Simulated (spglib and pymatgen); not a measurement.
Space group P4/nmm, origin choice 1 (No. 129); a = 3.981 Å, b = 3.981 Å, c = 6.962 Å, α = 90.00°, β = 90.00°, γ = 90.00°

```json
[
 {"atom": "Pr", "site": "2c", "symmetry": "4mm", "x": "0.5000", "y": "0.0000", "z": "0.2285"},
 {"atom": "S", "site": "2c", "symmetry": "4mm", "x": "0.0000", "y": "0.5000", "z": "0.3507"},
 {"atom": "F", "site": "2a", "symmetry": "-4m2", "x": "0.0000", "y": "0.0000", "z": "0.0000"}
]
```

### Question
List all atoms of the conventional cell.

### Answer
6 atoms, in fractional coordinates:

```
atom       x       y       z
----  ------  ------  ------
Pr    0.0000  0.5000  0.7715
Pr    0.5000  0.0000  0.2285
S     0.0000  0.5000  0.3507
S     0.5000  0.0000  0.6493
F     0.0000  0.0000  0.0000
F     0.5000  0.5000  0.0000
```

The structure is the DFT-relaxed one (GGA, GGA+U or r2SCAN) of Materials Project entry mp-3992. Analysis: spglib and pymatgen, 0.01 Å.
